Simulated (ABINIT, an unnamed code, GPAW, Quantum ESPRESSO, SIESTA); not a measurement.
## One structure in several programs: Sr₂Mg (P1, 6 atoms in the cell)

Self-consistent single point, at a second geometry (lattice scaled by 0.98). First geometry:

```
Sr2Mg
1.0
    4.25729     0.00000     0.00000
   -2.12865     3.68692     0.00000
    0.00000     0.00000    17.37583
Sr Mg
4 2
Direct
  0.00133   0.98418   0.99828
  0.33866   0.67829   0.79754
  0.32740   0.65827   0.20470
  0.32636   0.66825   0.50204
  0.00605   0.01515   0.64953
  0.00019   0.99586   0.34791
```

Shared settings, as the unnamed code writes them: kpoints.mp_grid.grid = 5 5 1; scf.occupations.method = gaussian; scf.occupations.width = 0.0147 Ry. Potentials and cutoffs stand in the table.

```json
[
 {"code": "SIESTA", "model": "LDA PW92, numerical atomic orbitals DZP, PseudoDojo LDA standard norm-conserving potentials (rewritten from UPF to PSML)", "ΔF from the first geometry (meV/atom)": "41.5", "pressure (GPa)": "3.38", "largest force (eV/Å)": "0.530", "cutoff": "grid 300 Ry"},
 {"code": "unnamed code", "model": "LDA (PW92), PAW files made with PBE", "ΔF from the first geometry (meV/atom)": "-14.7", "pressure (GPa)": "-0.46", "largest force (eV/Å)": "0.372", "cutoff": "default"},
 {"code": "ABINIT", "model": "LDA (PW92), norm-conserving pseudopotentials (PseudoDojo nc-sr-04 LDA standard)", "ΔF from the first geometry (meV/atom)": "-14.7", "pressure (GPa)": "-0.46", "largest force (eV/Å)": "0.374", "cutoff": "42 Ha"},
 {"code": "GPAW", "model": "LDA (Perdew-Wang 92), GPAW PAW datasets LDA (gpaw-data 1.0.1)", "ΔF from the first geometry (meV/atom)": "-13.4", "pressure (GPa)": "-0.37", "largest force (eV/Å)": "0.373", "cutoff": "800 eV"},
 {"code": "Quantum ESPRESSO", "model": "LDA (PZ), GBRV 1.5 ultrasoft (LDA) pseudopotentials", "ΔF from the first geometry (meV/atom)": "-14.8", "pressure (GPa)": "-0.49", "largest force (eV/Å)": "0.373", "cutoff": "40 Ry"}
]
```

Size of the force on each atom (eV/Å): Sizes of forces hide their directions.

```tsv
code	Sr1	Sr2	Sr3	Sr4	Mg5	Mg6
SIESTA	0.158	0.183	0.530	0.244	0.077	0.389
unnamed code	0.063	0.211	0.372	0.136	0.050	0.259
ABINIT	0.063	0.212	0.374	0.136	0.050	0.259
GPAW	0.064	0.210	0.373	0.137	0.049	0.258
Quantum ESPRESSO	0.063	0.212	0.373	0.136	0.050	0.259
```

The spread over the programs that give each value: ΔF from the first geometry within 56.3 meV/atom; pressure within 3.87 GPa; largest force within 0.158 eV/Å.

SIESTA uses small atom-centred bases, whose incompleteness enters pressures, forces and empty levels differently from a plane-wave cutoff. The unnamed code's pressure is given at a fixed set of plane waves, as the other plane-wave codes print theirs. The same LDA comes in different parametrisations, which differ slightly. In the pressure, SIESTA (by 3.84) lies more than 1 GPa from the median of the plane-wave programs. In the force vectors, SIESTA (by 0.157) lies more than 0.08 eV/Å from the median of the plane-wave programs.

The shared mesh is coarse (it stands for a supercell whose shortest vector is 17 Å), so the values are not converged in it.

The starting cell comes from a database of computed structures (which also holds hypothetical and non-ambient phases and stackings), without a prior relaxation at this level. Its atoms were displaced at random from the sites of space group no. 187. For this run, on top of that: lattice scaled by 0.98.

Left out of this page: CP2K (unsound by tests on forces, stress, charge or solver warnings).

Keys are those of the unnamed code.
